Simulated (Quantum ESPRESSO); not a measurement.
# SiPb2 (Fm-3m): zone-centre phonons, part 2 of 2

Aim: the zone-centre modes of SiPb2 (Fm-3m).

Quantum ESPRESSO 7.5; DFT LDA, scalar-relativistic, plane waves, PseudoDojo norm-conserving pseudopotentials.

So far. Step 5 (Zone-centre response): The acoustic modes at Γ come out as far as 0.7 cm⁻¹ from zero, where they should vanish, a small numerical error. The relaxed cell has a = 6.907 Å (conventional setting).

The structure was built from a prototype and need not be the compound's stable phase.

**6. Modes with the sum rule**

A rigid shift of the crystal must cost nothing, but grids and finite bases break this; the acoustic sum rule is imposed before the matrix is diagonalised again.

dynmat.in

```
&input
   fildyn = 'g.dyn'
   asr = 'simple'
   fileig = 'dynmat.eig'
/
```

Command:

```console
> dynmat.x -in dynmat.in > dynmat.out
```

The program printed:

```text
[banner, memory and clock lines left out]
Program DYNMAT v.7.5

     Reading Dynamical Matrix from file g.dyn
     ...Force constants read
     ...epsilon and Z* not read (not found on file)
     A direction for q was not specified:TO-LO splitting will be absent

     Polarizability (A^3 units)
     multiply by 1.000000 for Clausius-Mossotti correction
         0.000000    0.000000    0.000000
         0.000000    0.000000    0.000000
         0.000000    0.000000    0.000000

     IR activities are in (D/A)^2/amu units

# mode   [cm-1]    [THz]      IR
    1     -0.00   -0.0000    0.0000
    2      0.00    0.0000    0.0000
    3      0.00    0.0000    0.0000
    4     72.63    2.1773    0.0000
    5     72.63    2.1773    0.0000
    6     72.63    2.1773    0.0000
    7    177.15    5.3108    0.0000
    8    177.15    5.3108    0.0000
    9    177.15    5.3108    0.0000

[cm-1]
[end of the log left out, with the tail of the file of modes that dynmat.x writes under the same name]
```

It took 0.58 s on 1 thread of Arm Neoverse N1, shared host.

Unit eigenvectors of the mass-weighted matrix after the sum rule; no LO-TO term. The modes at Γ (shares of kinetic energy by element, %):

```
mode  frequency (cm⁻¹)  symmetry  Si %  Pb %
   1               0.0  acoustic     6    94
   2               0.0  acoustic     6    94
   3               0.0  acoustic     6    94
   4              72.6       T2g     0   100
   5              72.6       T2g     0   100
   6              72.6       T2g     0   100
   7             177.2       T1u    94     6
   8             177.2       T1u    94     6
   9             177.2       T1u    94     6
```

Displacements in mode 5 (72.6 cm⁻¹), the largest set to 1:
```
Si1  0.00  0.00  0.00
Pb2  0.01  0.02  1.00
Pb3 -0.01 -0.02 -1.00
```

Displacements in mode 7 (177.2 cm⁻¹), the largest set to 1:
```
Si1  0.01  1.00  0.00
Pb2  0.00 -0.07  0.00
Pb3  0.00 -0.07  0.00
```

The rule moves no optical mode by more than 0.1 cm⁻¹.

**7. Sum rules set otherwise: a sum rule for molecules or wires on a crystal**

This rule also removes rotations, which suits wires and not a crystal; it is tried to see the harm.

dynmat.in

```
&input
   fildyn = 'g.dyn'
   asr = 'one-dim'
   fileig = 'dynmat.eig'
/
```

Command:

```console
> dynmat.x -in dynmat.in > dynmat.out
```

The program printed:

```text
[banner, memory and clock lines left out]
Program DYNMAT v.7.5

     Reading Dynamical Matrix from file g.dyn
     ...Force constants read
     ...epsilon and Z* not read (not found on file)
asr rotation axis in 1D system=    3
     Acoustic Sum Rule: || Z*(ASR) - Z*(orig)|| =    0.000000E+00
     Acoustic Sum Rule: ||dyn(ASR) - dyn(orig)||=    8.933598E-02
     A direction for q was not specified:TO-LO splitting will be absent

     Polarizability (A^3 units)
     multiply by 1.000000 for Clausius-Mossotti correction
         0.000000    0.000000    0.000000
         0.000000    0.000000    0.000000
         0.000000    0.000000    0.000000

     IR activities are in (D/A)^2/amu units

# mode   [cm-1]    [THz]      IR
    1     -0.00   -0.0000    0.0000
    2     -0.00   -0.0000    0.0000
    3      0.00    0.0000    0.0000
    4      0.00    0.0000    0.0000
    5     72.63    2.1774    0.0000
    6     72.63    2.1774    0.0000
    7    125.44    3.7605    0.0000
    8    177.15    5.3109    0.0000
    9    177.15    5.3109    0.0000

[end of the log left out, with the tail of the file of modes that dynmat.x writes under the same name]
```

Wall time 0.5 s (1 thread).

The program raised no error, yet the settings are not those of a careful run.

The fault: a sum rule for molecules or wires on a crystal; 1 optical mode is projected out to zero frequency, as if it were a rotation.

For a crystal the rule has to be 'simple' or 'crystal'.

Zone-centre frequencies as printed; negative means imaginary. Modes:

```csv
mode,frequency (cm⁻¹)
1,0
2,0
3,0
4,0
5,72.63
6,72.63
7,125.4
8,177.2
9,177.2
```

**8. Sum rules set otherwise (asr crystal)**

The rule can be imposed in more than one way; the choices should agree where the raw error is small.

dynmat.in

```
&input
   fildyn = 'g.dyn'
   asr = 'crystal'
   fileig = 'dynmat.eig'
/
```

Command:

```console
> dynmat.x -in dynmat.in > dynmat.out
```

The program printed:

```text
[banner, memory and clock lines left out]
Program DYNMAT v.7.5

     Reading Dynamical Matrix from file g.dyn
     ...Force constants read
     ...epsilon and Z* not read (not found on file)
     Acoustic Sum Rule: || Z*(ASR) - Z*(orig)|| =    0.000000E+00
     Acoustic Sum Rule: ||dyn(ASR) - dyn(orig)||=    1.030696E-05
     A direction for q was not specified:TO-LO splitting will be absent

     Polarizability (A^3 units)
     multiply by 1.000000 for Clausius-Mossotti correction
         0.000000    0.000000    0.000000
         0.000000    0.000000    0.000000
         0.000000    0.000000    0.000000

     IR activities are in (D/A)^2/amu units

# mode   [cm-1]    [THz]      IR
    1     -0.00   -0.0000    0.0000
    2      0.00    0.0000    0.0000
    3      0.00    0.0000    0.0000
    4     72.63    2.1774    0.0000
    5     72.63    2.1774    0.0000
    6     72.63    2.1774    0.0000
    7    177.15    5.3109    0.0000
    8    177.15    5.3109    0.0000
    9    177.15    5.3109    0.0000

[end of the log left out, with the tail of the file of modes that dynmat.x writes under the same name]
```

Elapsed: 0.51 s, on 1 thread.

Zone-centre frequencies as printed; negative means imaginary. Modes:

```csv
mode,frequency (cm⁻¹)
1,0
2,0
3,0
4,72.63
5,72.63
6,72.63
7,177.2
8,177.2
9,177.2
```

Against the first rule no mode moves by more than 0.1 cm⁻¹.

**9. What came out**

| Item | Value |
| --- | --- |
| space group after relaxation | Fm-3m |
| volume per atom | 27.5 Å³ |
| highest optical zone-centre mode (no LO-TO term) | 177.2 cm⁻¹ |
| lowest optical zone-centre mode | 72.6 cm⁻¹ |
| imaginary optical modes at the zone centre (no q mesh in this session) | none |

At the LDA level the optical modes of SiPb2 (Fm-3m) at the zone centre run from 73 to 177 cm⁻¹. Of the 6 optical modes, 3 are Raman active alone and 3 are infrared active alone; inversion symmetry keeps the two sets apart. These are harmonic frequencies at zero temperature: anharmonic shifts and linewidths and thermal expansion are left out. Spin-orbit coupling is left out, which can matter for the heavy elements here. In a metal the frequencies hang on the k mesh and the smearing, most of all near Kohn anomalies. The relaxation ran at 48 Ry, under the 56 Ry recommended for these files; the stress of so short a basis can leave the cell about one per cent too small. The structure is a hypothetical one, built on a prototype.

[Host names and launcher messages were left out of these logs when they were recorded.]

[Logs are printed without paths, hosts, clocks, repeated set-up lines and the standing remarks that a program may print on its own settings, such as how far it seeks lower states.]

[Hosts, paths, dates, database ids (printed as entryN), source tags and the programs' standing remarks are cut or masked in the printed files.]
